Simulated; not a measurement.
Checking a run of the unnamed code on SnI₂ (P1, 6 atoms in the cell). The aim is a self-consistent single point with DFT, PBE, plane waves, default PAW files.

The input file:

Input for the unnamed code:
```yaml
# SnI2
crystal:
  lattice:
    - [-2.969574, 2.969574, 7.464340]
    - [2.969574, -2.969574, 7.464340]
    - [2.969574, 2.969574, -7.464340]
  atoms:
    - { symbol: Sn, position: [0.503301, 0.509480, 0.006866] }
    - { symbol: Sn, position: [0.255337, 0.753929, 0.509104] }
    - { symbol: I, position: [0.295004, 0.297008, 0.002461] }
    - { symbol: I, position: [0.043099, 0.529532, 0.492098] }
    - { symbol: I, position: [0.455270, 0.955629, 0.500709] }
    - { symbol: I, position: [0.697989, 0.704422, -0.011237] }
basis:
  ecutwfc: 30
kpoints:
  mp_grid: { grid: [3, 3, 4] }
hamiltonian:
  xc: pbe
  pseudopotentials: { kind: paw }
scf:
  occupations: { method: gaussian, width: 0.05 }
output:
  forces: true
  eigenvalues: true
  stress: true
```

The program printed (abridged):

```
WARN basis.ecutwfc = 30 eV is below the records' recommended cutoff, and the density's cutoff is lower with it unless basis.ecutrho_ratio is high enough to …
WARN dft: RAYON_NUM_THREADS=1 ignored (pool sized by the plan → 1); use --threads N
basis.fft_grid_basis auto: the FFT boxes are laid along the combinations [[1, 0, 1], [0, 1, 1], [0, 0, 1]] of the cell's own vectors, 5.939, 5.939 and 8.565 Å …
Pseudopotentials: kind: paw
Pseudopotential: Sn, paw, valence charge 14
Pseudopotential: I, paw, valence charge 17
Crystal: 6 atoms, lattice volume = 263.293 Å³
Basis set: ecut = 30 eV, 103 PW (Γ), FFT grids on a1+a3, a2+a3, a3, exchange–correlation on 30×30×32 points (8 copies of the dense FFT grid, shifted against one another)
Bands: 58, of which v1, the nominal top of the filled ones, is band 48 counted from 1 (47 counted from 0)
Symmetry: 1 space group operations
Space group: P1 (ITA 1), of the structure as read, at distance tolerance 6.4e-5 Å
k-points: 19 of 36 (time reversal used)
Initial density: superposition of atomic densities (neutral atoms: chi_scale 0, normalization atom), corrected by the library's trained network
Initial wavefunctions: pseudopotential atomic-orbital guess
Eigensolver: davidson
Functional: x = pbe(κ = 0.804, μ = 0.2195149727645171), c = pbe(β = 0.06672455060314922)
SCF iter   1: F=—  HF=-39187.116148 eV  |F-HF|=—  |Δ(HF+E_count)|=         —  Δρ=1.25e0  dr2=5.07e3  ethr=1.77e-3  ⟨swp⟩=1.0  Hψ=1858  notcnv=0
all-band conjugate gradients solve this SCF's bands
preconditioner: auto → LDOS
SCF iter   2: F=—  HF=-35707.314579 eV  |F-HF|=—  |Δ(HF+E_count)|=    3.48e3  Δρ=2.00e-1  dr2=2.07e2  ethr=1.77e-3  ⟨swp⟩=9.8  Hψ=7568  notcnv=0  defer=78
   [... lines left out ...]
SCF iter   8: F=—  HF=-35586.811697 eV  |F-HF|=—  |Δ(HF+E_count)|=    1.08e0  Δρ=5.63e-5  dr2=1.87e-5  ethr=5.27e-8  ⟨swp⟩=3.3  Hψ=2459  notcnv=0  defer=72
SCF iter   9: F=—  HF=-35586.811691 eV  |F-HF|=—  |Δ(HF+E_count)|=   6.24e-6  Δρ=1.63e-5  dr2=1.77e-6  ethr=1.95e-8  ⟨swp⟩=2.1  Hψ=1228  notcnv=0  defer=72
SCF iter  10: F=-35586.811690 eV  HF=-35586.811690 eV  |F-HF|=2.03e-8  |Δ(HF+E_count)|=   6.40e-7  Δρ=2.23e-6  dr2=3.51e-8  ethr=1.04e-10  ⟨swp⟩=18.7  Hψ=6640  notcnv=0
SCF 1 converged in 10 iterations: F = -35586.811690 eV  dr2 = 3.51e-8
the forces of this run sum to 8.183e-2 eV/Å along one axis, over √6 times 1.000e-2 eV/Å (the walk's relax.f_tol, or that key's default on a run that moves no …
Free energy (F): -35586.811690 eV
Internal energy: -35586.808418 eV  (E = F + TS)
E sigma→0 (E₀):  -35586.810054 eV
Entropy (-TS):   -0.003271 eV (-0.545 meV/atom)
Fermi energy:    18.546821 eV
--- Forces (eV/Å), atoms counted from 1 ---
  atom   1  Sn    -4.89460211     3.29612707    -4.55407622
  atom   2  Sn    -1.41596722   -14.50569947    -5.69992403
  atom   3  I      1.94496539    -0.22112115     6.43483238
   [... lines left out ...]
--- Stress (GPa, compression-positive) ---
    -1269.518731      -0.777501      -1.508661
       -0.777501   -1255.628350      -7.576854
       -1.508661      -7.576854   -1266.050606
  P = ⅓ Tr σ = -1263.7326 GPa (-12637.326 kbar)
  The stress holds no Pulay correction (an occupied level lies too near the plane-wave cutoff): it is that at fixed plane waves, as pw.x and ABINIT print it
```

Problem. Can these results be used? Check the input.

Solution. The run is not sound. The fault is this: a cutoff meant in Ry typed as a bare number, read as eV. A bare number is read in the key's own unit, and eV, Ry (13.6 eV) and Ha (27.2 eV) lie far apart, so the setting ends up far from the one that was meant. To fix it, convert the value to the unit that the key expects. The run converged in 10 iterations without an error; against the sound input the free energy goes up by 1090 eV/atom, the pressure goes from 4.08 to -1264 GPa, the largest force goes from 0.605 to 15.65 eV/Å and no clean gap remains on the mesh (levels overlap or are partly filled), against 1.19 eV before.

An input that runs soundly differs in these lines (not the only fix; some lines may just follow from the change or write a value another way):
```diff
-basis:
-  ecutwfc: 30
```

With that input, the run converged in 7 iterations: free energy E − TS (on the zero of these files) -42102.3997 eV; top of the valence band (on the code's own zero) 5.16 eV; gap on the k-point mesh 1.19 eV; pressure 4.08 GPa; largest force (vector length) 0.605 eV/Å (DFT, PBE, plane waves, default PAW files).

On the sound input: the starting cell was generated: these elements placed on a structure prototype, without a prior relaxation; it need not be a known phase or ordering of this composition. Its atoms were displaced at random. Spin-orbit coupling is off. With a pressure of about 4 GPa the cell is away from its equilibrium volume at this level. The unnamed code's pressure includes its estimate of the finite-basis (Pulay) stress.
